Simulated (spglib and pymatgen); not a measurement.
Space group Cmcm (No. 63); a = 9.5323 Å, b = 5.5402 Å, c = 14.1787 Å, α = 90.00°, β = 90.00°, γ = 90.00°

| atom | site | symmetry | x | y | z |
|---|---|---|---|---|---|
| Yb | 8f | m.. | 0.0000 | 0.1791 | 0.6155 |
| Ag | 16h | 1 | 0.1634 | 0.3273 | 0.0758 |
| Ag | 8g | ..m | 0.2488 | 0.0784 | 0.2500 |
| Ag | 4c | m2m | 0.0000 | 0.3296 | 0.2500 |

Q: Expand the sites to the full conventional cell.

A: 36 atoms, in fractional coordinates:

| atom | x | y | z |
|---|---|---|---|
| Yb | 0.0000 | 0.1791 | 0.6155 |
| Yb | 0.0000 | 0.1791 | 0.8845 |
| Yb | 0.0000 | 0.8209 | 0.1155 |
| Yb | 0.0000 | 0.8209 | 0.3845 |
| Yb | 0.5000 | 0.3209 | 0.1155 |
| Yb | 0.5000 | 0.3209 | 0.3845 |
| Yb | 0.5000 | 0.6791 | 0.6155 |
| Yb | 0.5000 | 0.6791 | 0.8845 |
| Ag | 0.1634 | 0.3273 | 0.0758 |
| Ag | 0.1634 | 0.3273 | 0.4242 |
| Ag | 0.1634 | 0.6727 | 0.5758 |
| Ag | 0.1634 | 0.6727 | 0.9242 |
| Ag | 0.3366 | 0.1727 | 0.5758 |
| Ag | 0.3366 | 0.1727 | 0.9242 |
| Ag | 0.3366 | 0.8273 | 0.0758 |
| Ag | 0.3366 | 0.8273 | 0.4242 |
| Ag | 0.6634 | 0.1727 | 0.5758 |
| Ag | 0.6634 | 0.1727 | 0.9242 |
| Ag | 0.6634 | 0.8273 | 0.0758 |
| Ag | 0.6634 | 0.8273 | 0.4242 |
| Ag | 0.8366 | 0.3273 | 0.0758 |
| Ag | 0.8366 | 0.3273 | 0.4242 |
| Ag | 0.8366 | 0.6727 | 0.5758 |
| Ag | 0.8366 | 0.6727 | 0.9242 |
| Ag | 0.2488 | 0.0784 | 0.2500 |
| Ag | 0.2488 | 0.9216 | 0.7500 |
| Ag | 0.2512 | 0.4216 | 0.7500 |
| Ag | 0.2512 | 0.5784 | 0.2500 |
| Ag | 0.7488 | 0.4216 | 0.7500 |
| Ag | 0.7488 | 0.5784 | 0.2500 |
| Ag | 0.7512 | 0.0784 | 0.2500 |
| Ag | 0.7512 | 0.9216 | 0.7500 |
| Ag | 0.0000 | 0.3296 | 0.2500 |
| Ag | 0.0000 | 0.6704 | 0.7500 |
| Ag | 0.5000 | 0.1704 | 0.7500 |
| Ag | 0.5000 | 0.8296 | 0.2500 |

Structure: Materials Project mp-569486, relaxed with DFT. By spglib and pymatgen, symprec 0.01 Å.
